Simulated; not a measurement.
C$_{2}$H$_{10}$BNP$_{2}$ (SMILES CN(C)B(P)P), singlet, at a GFN2-xTB geometry; MP2/pcseg-2.

Here is a job for the program.
Input for the program:
```yaml
crystal:
  periodic: [false, false, false]
  atoms:
    - {symbol: B, position_ang: [-0.18805956, 0.15744281, 0.09017997]}
    - {symbol: N, position_ang: [0.81613897, -0.66265373, -0.38890451]}
    - {symbol: C, position_ang: [1.82423465, -1.28960992, 0.44056331]}
    - {symbol: C, position_ang: [0.98047744, -1.02470794, -1.78147676]}
    - {symbol: H, position_ang: [1.70027762, -2.37692048, 0.43839543]}
    - {symbol: H, position_ang: [2.82139868, -1.05501204, 0.05897448]}
    - {symbol: H, position_ang: [1.74812442, -0.92529716, 1.46440601]}
    - {symbol: H, position_ang: [1.99790700, -0.79647254, -2.10969619]}
    - {symbol: H, position_ang: [0.80381873, -2.09547254, -1.92243486]}
    - {symbol: H, position_ang: [0.28056042, -0.46454780, -2.40043329]}
    - {symbol: P, position_ang: [-0.21989385, 0.61075955, 1.96739598]}
    - {symbol: H, position_ang: [-0.55663173, -0.65335294, 2.42338729]}
    - {symbol: H, position_ang: [-1.53118567, 1.04955581, 2.03237268]}
    - {symbol: P, position_ang: [-1.40723516, 0.98353154, -1.15947505]}
    - {symbol: H, position_ang: [-2.40039164, 1.32244755, -0.25668686]}
    - {symbol: H, position_ang: [-2.05789009, -0.18202505, -1.53018632]}
basis:
  gaussian:
    orbitals: pcseg-2
magnetization: {spin_polarized: false}
correlation: {method: mp2}
```

The log (banner, timings and long lists left out):

```
Functional definition: HF
1939 factors; integrals over basis functions are off by at most 1.5e-3 eV
mean field evaluation 1: about -22913.7924 eV, gradient 3.8e1 eV
mean field evaluation 2: about -22914.2845 eV, gradient 3.8e1 eV
mean field evaluation 4: about -22918.8781 eV, gradient 6.2e0 eV
mean field evaluation 8: about -22919.0167 eV, gradient 3.6e-1 eV
mean field evaluation 16: about -22919.0177 eV, gradient 1.7e-6 eV
mean field -22919.01767808 eV, -842.2583646014 hartree, gradient 1.7e-6 eV, S^2 0.000000; 0 other end points of the search recorded, 0 dependent functions left out
14 core orbitals not correlated
reference -22919.01767808 eV, -842.2583646014 hartree; 18, 18 occupied and 296, 296 virtual orbitals, 1939 factors
second order -26.25838669 eV of doubles, -0.00000000 eV of singles
Total energy: -22945.27606477 eV, -843.2233425137 hartree
```
